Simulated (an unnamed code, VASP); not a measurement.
# ZnSi2S (ZnS/Si(110) interface): VASP beside the unnamed code, part 2 of 2

Wanted: the spread between two codes on one cell, functional and k mesh. Of the first pair: The structure shown is the start of the unnamed-code relaxation below; VASP solves that cell, so the two are compared at the walk's first step.

VASP 6.6.1 and the unnamed code.

So far. Step 3 (VASP: single point, PBE, start cell, pair 1): The run ends at a pressure of 1.08 GPa, with forces up to 1.00 eV/Å.

## 6. VASP: single point, PBE, cell relaxed in part, pair 2

Level of this step: PBE; plane waves and PAW (Zn, S, Si) (VASP).

The same cell, functional, mesh and smearing now go to VASP, with its own data sets.

The input, INCAR:

```
SYSTEM = ZnSi2S
PREC = Accurate
ENCUT = 500
EDIFF = 1E-06
NELM = 120
ISMEAR = -1
SIGMA = 0.01
LREAL = Auto
ALGO = Normal
GGA = PE
NBANDS = 128
LORBIT = 11
LWAVE = .FALSE.
LCHARG = .FALSE.
ISIF = 2
LASPH = .TRUE.
GGA_COMPAT = .FALSE.
EFERMI = MIDGAP
KPAR = 4
```

The input, POSCAR:

```
ZnSi2S
1.0
    3.8247405794      0.0000000000      0.0000000000
    0.0000000000      5.4090000000      0.0000000000
    0.0000000000      0.0000000000     31.0637625653
Zn S Si
8 8 16
Direct
    0.0000000000      0.9959908661      0.9967386758
    0.5000000000      0.4602102548      0.0620924233
    0.0000000000      0.9636642156      0.1252712299
    0.5000000000      0.4640132880      0.1865079205
    0.0000000000      0.9640132880      0.2496522512
    0.5000000000      0.4636642156      0.3108889418
    0.0000000000      0.9602102548      0.3740677484
    0.5000000000      0.4959908661      0.4394214959
    0.5000000000      0.7229180276      0.9996289222
    0.0000000000      0.2111131428      0.0632803129
    0.5000000000      0.7119761513      0.1241165620
    0.0000000000      0.2121554571      0.1873660257
    0.5000000000      0.7121554571      0.2487941460
    0.0000000000      0.2119761513      0.3120436097
    0.5000000000      0.7111131428      0.3728798588
    0.0000000000      0.2229180276      0.4365312495
    0.0000000000      0.0192659251      0.4999649583
    0.5000000000      0.7699773758      0.4987332609
    0.5000000000      0.5386234635      0.5626277274
    0.0000000000      0.2869389032      0.5604846977
    0.0000000000      0.0366537426      0.6232840251
    0.5000000000      0.7846469008      0.6250592657
    0.5000000000      0.5370188808      0.6875186234
    0.0000000000      0.2848334048      0.6860349027
    0.0000000000      0.0370188808      0.7486415483
    0.5000000000      0.7848334048      0.7501252690
    0.5000000000      0.5366537426      0.8128761466
    0.0000000000      0.2846469008      0.8111009060
    0.0000000000      0.0386234635      0.8735324443
    0.5000000000      0.7869389032      0.8756754740
    0.5000000000      0.5192659251      0.9361952134
    0.0000000000      0.2699773758      0.9374269108
```

The input, KPOINTS:

```
Automatic mesh
0
Gamma
8 6 1
0 0 0
```

The projector-augmented-wave data sets are Zn, S and Si (PBE family, release 64).

The run is started by

```sh
mpirun -np 4 vasp_std
```

Output:

```text
[... set-up lines as in an earlier step ...]
 entering main loop
       N       E                     dE             d eps       ncg     rms          rms(c)
DAV:   1     0.151794492063E+04    0.15179E+04   -0.83776E+04  5120   0.160E+03
DAV:   2     0.109796129327E+03   -0.14081E+04   -0.13409E+04  5136   0.376E+02
DAV:   3    -0.129150737069E+03   -0.23895E+03   -0.22634E+03  5824   0.148E+02
DAV:   4    -0.145352795308E+03   -0.16202E+02   -0.15998E+02  5960   0.374E+01
[...]
DAV:  16    -0.140534145562E+03   -0.15944E-04   -0.44155E-05  6128   0.338E-02    0.154E-02
DAV:  17    -0.140534143542E+03    0.20194E-05   -0.13689E-05  6760   0.389E-02    0.742E-03
DAV:  18    -0.140534143908E+03   -0.36560E-06   -0.31002E-06  4024   0.612E-03
   1 F= -.14053414E+03 E0= -.14053414E+03  d E =-.153881E-18
```

Hardware: 4 MPI ranks of Intel Xeon Platinum 8488C (Sapphire Rapids), shared host.

Parts of OUTCAR (step 6):

```text
  Total        7.0420754      6.0469161     -0.0315784      0.0000000      0.0000000      0.0000000
  in kB       17.5565116     15.0754923     -0.0787278      0.0000000      0.0000000      0.0000000
  external PRESSURE =      10.8510920 kB  Pullay stress =       0.0000000 kB

 POSITION                                       TOTAL-FORCE (eV/Angst)
 -----------------------------------------------------------------------------------
      0.00000      5.38731     30.96245         0.000000      0.004296     -0.010294
      1.91237      2.48928      1.92882         0.000000     -0.002459     -0.002558
      0.00000      5.21246      3.89140         0.000000      0.001989      0.000890
      1.91237      2.50985      5.79364         0.000000      0.000121     -0.001612
      0.00000      5.21435      7.75514         0.000000      0.000121      0.001612
      1.91237      2.50796      9.65738         0.000000      0.001989     -0.000890
      0.00000      5.19378     11.61995         0.000000     -0.002459      0.002558
      1.91237      2.68281     13.65009         0.000000      0.004296      0.010294
      1.91237      3.91026     31.05224         0.000000     -0.015890     -0.020678
      0.00000      1.14191      1.96572         0.000000     -0.003773      0.004191
      1.91237      3.85108      3.85553         0.000000     -0.000845     -0.004181
      0.00000      1.14755      5.82029         0.000000     -0.002340      0.001997
      1.91237      3.85205      7.72848         0.000000     -0.002340     -0.001997
      0.00000      1.14658      9.69325         0.000000     -0.000845      0.004181
[...]
-----------------------------------------------------------------------------------
    total drift:                                0.000000      0.012600      0.000034

  FREE ENERGIE OF THE ION-ELECTRON SYSTEM (eV)
  ---------------------------------------------------
  free  energy   TOTEN  =      -140.5341439081 eV

  energy  without entropy=     -140.5341439081  energy(sigma->0) =     -140.53414391

[... 1 part as in an earlier step ...]

[... 2 further parts left out ...]
[key lines of the parts left out:]
E-fermi :   4.9502
```

The run ends at a pressure of 1.09 GPa, with forces up to 0.026 eV/Å.

## 7. Side by side

What differs besides the data sets and the points named for the pairs above, as far as they apply: the cutoff is 420 eV in the unnamed code and 500 eV in VASP (PREC = Accurate, projectors in real space). Total energies have different zeros and are not compared.

Both answers:

```
              quantity  unnamed  VASP  difference
        pressure (GPa)    1.08   1.09        0.00
gap on the k mesh (eV)   0.797  0.798      -0.002
```

The largest component of a force difference here is 22 meV/Å. A gap on the mesh is an upper bound, since the band edges may lie between its points.

## 8. Outcome

- r.m.s. force difference (single point, PBE, start cell, pair 1): 4.7 meV/Å
- difference in gap on the k mesh (single point, PBE, cell relaxed in part, pair 2): -0.0015 eV

The r.m.s. force difference is 4.7 meV/Å (single point, PBE, start cell, pair 1), within the 12 meV/Å picked in this series as the mark of a large difference. Such differences can come from data sets, numerical settings and the points named under the comparisons, not from the functional's error against experiment.

[Lines on the potential files, build, host, timing and source positions are cut from VASP's logs without a mark.]

[Logs are printed without paths, hosts, clocks, repeated set-up lines and the standing remarks that a program may print on its own settings, such as how far it seeks lower states.]

[Hosts, paths, dates, database ids (printed as entryN), source tags and the programs' standing remarks are cut or masked in the printed files.]

[VASP runs that did not converge can be left out without a line of their own.]
